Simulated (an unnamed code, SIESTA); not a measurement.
## Tc₃Pt (P1, 4 atoms in the cell) computed with different codes at matched settings

Self-consistent single point.

```
Tc3Pt
1.0
    2.76231     0.00000     0.00000
   -1.38115     2.39223     0.00000
    0.00000     0.00000     8.95574
Tc Pt
3 1
Direct
  0.01807   0.00721   0.00037
  0.32258   0.65382   0.75791
  0.32420   0.66965   0.23554
  0.00182   0.00265   0.50617
```

Shared settings, as the unnamed code writes them: kpoints.mp_grid.grid = 8 8 2; magnetization.spin_orbit = true; scf.occupations.method = fermi_dirac; scf.occupations.width = 0.1 eV. Potentials and cutoffs stand in the table.

```
code                                                                                                                                                               model  pressure (GPa)  largest force (eV/Å)       cutoff
------  ----------------------------------------------------------------------------------------------------------------------------------------------------------------  --------------  --------------------  -----------
unnamed                                                                                                                       PBEsol with spin-orbit coupling, PAW files          -10.40                 0.914      default
SIESTA  GGA PBEsol with spin-orbit coupling, numerical atomic orbitals DZP, PseudoDojo PBEsol fully relativistic norm-conserving potentials (rewritten from UPF to PSML)               –                 1.431  grid 400 Ry
```

Size of the force on each atom (eV/Å): Sizes of forces hide their directions.

```tsv
code	Tc1	Tc2	Tc3	Pt4
unnamed code	0.232	0.274	0.914	0.537
SIESTA	0.371	0.366	1.431	0.806
```

A dash marks a value that a program does not give, or that is left out as unsure.

The spread over the programs that give each value: largest force within 0.517 eV/Å.

SIESTA uses small atom-centred bases, whose incompleteness enters pressures, forces and empty levels differently from a plane-wave cutoff.

The shared mesh is coarse (it stands for a supercell whose shortest vector is 18 Å), so the values are not converged in it.

The starting cell comes from a database of computed structures (which also holds hypothetical and non-ambient phases and stackings), without a prior relaxation at this level. Its atoms were displaced at random from the sites of space group no. 187.

Keys are those of the unnamed code.
